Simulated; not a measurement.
# Hybrid functionals on Ge, the end x = 1 of the diamond Si-Ge line (64 atoms), part 2 of 2

What does exact exchange change in Ge, the end x = 1 of the diamond Si-Ge line (64 atoms)?

Kohn-Sham DFT, PBE, PAW (set soft_2), plane waves.

The cell: 64 Ge. The host structure and its lattice constant were typed by rule, without a check against the phase diagram. Sampling is at Γ alone, for a cell whose shortest periodic width is 12 Å.

So far. Step 7 (A run with a doubtful setting): The fault in the input: an unknown accuracy word (support_functions.accuracy = "tight"). The fix is to type low, medium or high. Step 8 (Other settings): The program set the tetrahedra aside and kept another filling, so they aren't tested. Forces differ from the reference by 112 meV/Å r.m.s., 50 % of their size; the pressure by +0.72 GPa.

## (10) What the reference run shows (continued)

Electrostatic potential energy in the ac plane at fractional y = 0.000, with atoms of Ge within 0.2 Å of it. With pseudopotentials it is smooth inside the atoms' cores, unlike the true potential.

Ten even steps from '_' (-31 eV) to '@' (11 eV), each cell a mean:
```
__..==%%@@@@@@@@@@@@@@@@@@##--____..++%%@@@@@@@@@@@@@@@@@@##--__
==++##@@@@@@@@@@@@@@@@@@@@%%##====++%%@@@@@@@@@@@@@@@@@@@@%%##++
%%@@@@@@@@@@@@@@@@@@@@@@@@@@@@@@%%@@@@@@@@@@@@@@@@@@@@@@@@@@@@@@
@@@@@@@@@@@@%%####%%@@@@@@@@@@@@@@@@@@@@@@@@%%####%%@@@@@@@@@@@@
@@@@@@@@@@%%==::..--##@@@@@@@@@@@@@@@@@@@@%%++::::--##@@@@@@@@@@
@@@@@@@@@@**::______==%%@@@@@@@@@@@@@@@@@@**::______==%%@@@@@@@@
@@@@@@@@@@##--____..++%%@@@@@@@@@@@@@@@@@@##::____..++%%@@@@@@@@
@@@@@@@@@@%%##++++**%%@@@@@@@@@@@@@@@@@@@@%%##++==**%%@@@@@@@@@@
@@@@@@@@@@@@@@@@@@@@@@@@@@@@@@@@@@@@@@@@@@@@@@@@@@@@@@@@@@@@@@@@
##%%@@@@@@@@@@@@@@@@@@@@@@@@%%####%%@@@@@@@@@@@@@@@@@@@@@@@@%%%%
::--**%%@@@@@@@@@@@@@@@@@@%%++::..--**%%@@@@@@@@@@@@@@@@@@%%++::
____==%%@@@@@@@@@@@@@@@@@@**::______==%%@@@@@@@@@@@@@@@@@@##::__
__..++%%@@@@@@@@@@@@@@@@@@##--____..++%%@@@@@@@@@@@@@@@@@@##--__
==++%%@@@@@@@@@@@@@@@@@@@@%%##++==**%%@@@@@@@@@@@@@@@@@@@@%%##++
%%@@@@@@@@@@@@@@@@@@@@@@@@@@@@@@@@@@@@@@@@@@@@@@@@@@@@@@@@@@@@@@
@@@@@@@@@@@@%%####%%@@@@@@@@@@@@@@@@@@@@@@@@%%%%%%%%@@@@@@@@@@@@
@@@@@@@@@@%%++::::--**@@@@@@@@@@@@@@@@@@@@%%++--::==##@@@@@@@@@@
@@@@@@@@@@**::______==%%@@@@@@@@@@@@@@@@@@##::______==%%@@@@@@@@
@@@@@@@@@@##--____..++%%@@@@@@@@@@@@@@@@@@##::____..++%%@@@@@@@@
@@@@@@@@@@%%##++==**%%@@@@@@@@@@@@@@@@@@@@%%**====++%%@@@@@@@@@@
@@@@@@@@@@@@@@@@@@@@@@@@@@@@@@@@@@@@@@@@@@@@@@%%%%@@@@@@@@@@@@@@
##%%@@@@@@@@@@@@@@@@@@@@@@@@%%%%##%%@@@@@@@@@@@@@@@@@@@@@@@@%%%%
::--**%%@@@@@@@@@@@@@@@@@@%%++::::--##@@@@@@@@@@@@@@@@@@@@%%++--
____==%%@@@@@@@@@@@@@@@@@@**::______==%%@@@@@@@@@@@@@@@@@@##::__
```
Columns run along a (11.5 Å; values clipped at the 3rd and 97th percentile), rows up along c (11.5 Å). Atoms in or near the plane, at fractional coordinates: Ge at (0.00, 0.00), Ge at (0.25, 0.25), Ge at (0.00, 0.50), Ge at (0.25, 0.75), Ge at (0.50, 0.00), Ge at (0.75, 0.25), Ge at (0.50, 0.50), Ge at (0.75, 0.75).

Löwdin charges run from +0.01 to +0.02 e, about a mean that is the spilled charge alone. Within 0.4 eV of the Fermi level the largest share is Ge p (62 % of the projected weight).

## (11) Structure statistics

These statistics describe the geometry on which the runs were made.

Density 5.05 g/cm³, 23.89 Å³ an atom.

Pair distribution function in bins of 0.2 Å:

```csv
r (Å),total
2.30,0.05
2.50,6.05
2.70,0.00
2.90,0.00
3.10,0.00
3.30,0.00
3.50,0.00
3.70,0.00
3.90,0.00
4.10,6.87
4.30,0.00
4.50,0.00
4.70,4.18
4.90,0.81
5.10,0.00
5.30,0.00
5.50,0.00
5.70,1.60
5.90,0.11
6.10,0.01
6.30,2.89
6.50,0.00
6.70,0.00
6.90,0.09
7.10,4.49
7.30,0.00
7.50,2.72
7.70,0.00
```

Bonds by pair of elements; cutoffs follow the first minimum of g(r), held within bounds set by covalent radii, and pairs that aren't listed don't count as bonded:

| pair A-B | cutoff (Å) | bonds | mean length (Å) | spread (Å) | shortest (Å) | B about A | A about B |
| --- | --- | --- | --- | --- | --- | --- | --- |
| Ge-Ge | 2.93 | 128 | 2.49 | 0.027 | 2.4 | 4 | 4 |

How many atoms have how many bonded neighbours:

```
element  mean   4
     Ge     4  64
```

Rings of the network by King's shortest-path rule, up to 12 atoms, one path for each pair of neighbours; H, halogens, alkali and alkaline-earth atoms are left out, and the last column divides by all other atoms, bonded or not:

```
ring size (atoms)  rings  per network atom
                6    126              1.97
```

The first peak of g(r) lies near 2.49 Å. Counting bonds as in the table, all Ge atoms have 4 bonded neighbours. All rings counted have 6 atoms.

A closer look about Ge23, which bears the longest force: 8 atoms, nearest first, numbered in the order of the input, with positions taken from that point.

| atom | x | y | z | distance (Å) | bonds | Löwdin charge (e) | Fx | Fy | Fz (eV/Å) |
| --- | --- | --- | --- | --- | --- | --- | --- | --- | --- |
| Ge23 | 0.00 | 0.00 | 0.00 | 0.00 | 4 | 0.02 | -0.40 | -0.58 | -0.44 |
| Ge24 | 1.39 | 1.38 | 1.39 | 2.40 | 4 | 0.02 | 0.46 | 0.49 | 0.44 |
| Ge18 | -1.47 | -1.49 | 1.39 | 2.51 | 4 | 0.02 | -0.03 | 0.50 | 0.07 |
| Ge30 | 1.43 | -1.47 | -1.46 | 2.51 | 4 | 0.01 | -0.24 | 0.07 | -0.09 |
| Ge28 | -1.47 | 1.41 | -1.48 | 2.52 | 4 | 0.02 | 0.12 | -0.17 | -0.02 |
| Ge5 | -0.03 | 2.84 | 2.86 | 4.03 | 4 | 0.02 | -0.05 | 0.04 | -0.41 |
| Ge33 | 2.85 | 2.85 | -0.06 | 4.03 | 4 | 0.02 | 0.08 | -0.10 | 0.30 |
| Ge1 | -2.87 | 2.84 | -0.05 | 4.04 | 4 | 0.02 | -0.45 | 0.10 | 0.01 |

The column of bonds counts only the pairs Ge-Ge within 2.93 Å; other neighbours, such as metal atoms beside each other in a compound, aren't counted, and periodic images can show an atom twice.

## (12) What came out

```json
{
 "free energy per atom": "-4294.8484 eV/atom",
 "density": "5.049 g/cm³",
 "pressure": "2.195 GPa",
 "r.m.s. force component": "0.2232 eV/Å",
 "wall time of the 6 DFT runs": "12 min"
}
```

**Reading.** Changes of model move the forces as follows: functional r2SCAN (500 eV) (7.9 %), functional PBEsol (15 %), functional LDA (25 %), functional HSE06 (40 %) and hamiltonian.xc = "revpbe", scf.occupations.method = "tetrahedron_uncorrected" and scf.occupations.width removed (50 %).

Levels near the Fermi energy are neither full nor empty under the smearing, so no gap is quoted. Counting bonds as in the table, all Ge atoms have 4 bonded neighbours.

What to keep in mind: The geometry was built by rule, was displaced at random and isn't relaxed at this level: its force components are 0.22 eV/Å r.m.s. The pressure of 2.2 GPa belongs to a cell and atoms that aren't relaxed at this level.

Measured cost of this study's runs, whether or not they are used above (SCF and DOS, Ge, 64 atoms, k-mesh 1×1×1), all on 4 threads of Intel Xeon Platinum 8488C (Sapphire Rapids), shared host:

| level | cutoff | wall time |
| --- | --- | --- |
| PBE | 420 eV | 29 s |
| HSE06 | 420 eV | 10 min |
| r2SCAN | 500 eV | 44 s |
| LDA | 420 eV | 18 s |
| PBEsol | 420 eV | 22 s |
| revPBE | 420 eV | 20 s |

[Logs are printed without paths, hosts, clocks, repeated set-up lines and the standing remarks that a program may print on its own settings, such as how far it seeks lower states.]

[Hosts, paths, dates, database ids (printed as entryN), source tags and the programs' standing remarks are cut or masked in the printed files.]
